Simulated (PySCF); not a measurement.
Gas-phase reaction: Al₂O₂ + 4 FO + 2 H → 2 AlF₂OH + 2 O₂

Computed with PySCF (xtb for GFN2) and rigid-rotor harmonic-oscillator thermochemistry at 1 bar. † marks an energy on the PBE0/def2-TZVP geometry and frequencies; other levels use their own. CCSD(T) freezes the core. Open shells (unrestricted): FO (multiplicity 2), H (multiplicity 2), O₂ (multiplicity 3); the rest are closed-shell singlets. GFN2 has no spin-polarisation term. Spin-orbit splitting is ignored; it lowers the true energy and changes the entropy of FO. B3LYP is the form with VWN-RPA correlation. AlF₂OH: computed as isolated molecules; such fragments, hydroxides, amides, oligomers or adducts are transient or little studied in the gas. CCSD(T) isn't extrapolated to the basis-set limit. Strong static correlation: Al₂O₂. Warning, large T1 diagnostic: Al₂O₂ (CCSD(T)/def2-TZVPP†).

| level | ΔH°(298 K), kJ |
|---|---|
| B3LYP/def2-TZVP† | ? |
| CCSD(T)/def2-TZVPP† | ? |
| GFN2-xTB | -2671 |
| PBE/def2-TZVP† | -2598 |
| LDA/def2-TZVP† | -2752 |
| ωB97M-V/def2-TZVP† | ? |

### Question
Some entries are withheld; supply them.

### Answer

- B3LYP/def2-TZVP†, ΔH°(298 K), kJ: -2709
- CCSD(T)/def2-TZVPP†, ΔH°(298 K), kJ: -2747
- ωB97M-V/def2-TZVP†, ΔH°(298 K), kJ: -2763
